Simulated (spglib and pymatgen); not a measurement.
**NdGeAu in P6₃mc**

Space group P6₃mc (No. 186); a = 4.4546 Å, b = 4.4546 Å, c = 7.9085 Å, α = 90.00°, β = 90.00°, γ = 120.00°

| atom | site | symmetry | x | y | z |
|---|---|---|---|---|---|
| Nd | 2a | 3m. | 0.0000 | 0.0000 | 0.2506 |
| Ge | 2b | 3m. | 0.3333 | 0.6667 | 0.4715 |
| Au | 2b | 3m. | 0.3333 | 0.6667 | 0.0178 |

The cell is strained by +3 % along [010]; perpendicular directions and fractional coordinates are kept.

Give the symmetry of the changed crystal and its independent sites.

Orthorhombic, point group mm2 (order 4, from 12), Pearson symbol oS12. (No energy is implied.) Sites in one of the equivalent settings:

Space group Cmc2₁ (No. 36); a = 4.5882 Å, b = 7.7155 Å, c = 7.9085 Å, α = β = γ = 90.00°

```csv
atom,site,symmetry,x,y,z
Nd,4a,m..,0.0000,0.0000,0.2506
Ge,4a,m..,0.0000,0.6667,0.4715
Au,4a,m..,0.0000,0.6667,0.0178
```

Structure: Materials Project mp-1018826, relaxed with DFT. Worked out with spglib and pymatgen to 0.01 Å.
